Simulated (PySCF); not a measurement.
GeHF₂Br, SMILES [F][GeH]([F])[Br].

The structure is a stationary point at PBE-D3(BJ)/def2-SVP. This is a generated structure with no PubChem entry under its InChIKey; it may be hypothetical.

Level of theory: PBE-D3(BJ)/def2-SVP run with PySCF.

Frequencies are harmonic and unscaled.

```json
[
 {"mode": "1", "ν (cm⁻¹)": "149", "IR (km/mol)": "1.9", "moving atoms (share of kinetic energy)": "F 72 %, Ge 15 %, Br 13 %"},
 {"mode": "2", "ν (cm⁻¹)": "184", "IR (km/mol)": "10.4", "moving atoms (share of kinetic energy)": "F 69 %, Br 21 %, Ge 9 %"},
 {"mode": "3", "ν (cm⁻¹)": "237", "IR (km/mol)": "18.6", "moving atoms (share of kinetic energy)": "F 74 %, Ge 25 %"},
 {"mode": "4", "ν (cm⁻¹)": "321", "IR (km/mol)": "42.8", "moving atoms (share of kinetic energy)": "Ge 52 %, Br 42 %"},
 {"mode": "5", "ν (cm⁻¹)": "671", "IR (km/mol)": "121.4", "moving atoms (share of kinetic energy)": "H 90 %"},
 {"mode": "6", "ν (cm⁻¹)": "687", "IR (km/mol)": "24.7", "moving atoms (share of kinetic energy)": "H 95 %"},
 {"mode": "7", "ν (cm⁻¹)": "703", "IR (km/mol)": "39.4", "moving atoms (share of kinetic energy)": "F 80 %, Ge 14 %"},
 {"mode": "8", "ν (cm⁻¹)": "724", "IR (km/mol)": "72.1", "moving atoms (share of kinetic energy)": "F 75 %, Ge 25 %"},
 {"mode": "9", "ν (cm⁻¹)": "2141", "IR (km/mol)": "50.6", "moving atoms (share of kinetic energy)": "H 99 %"}
]
```
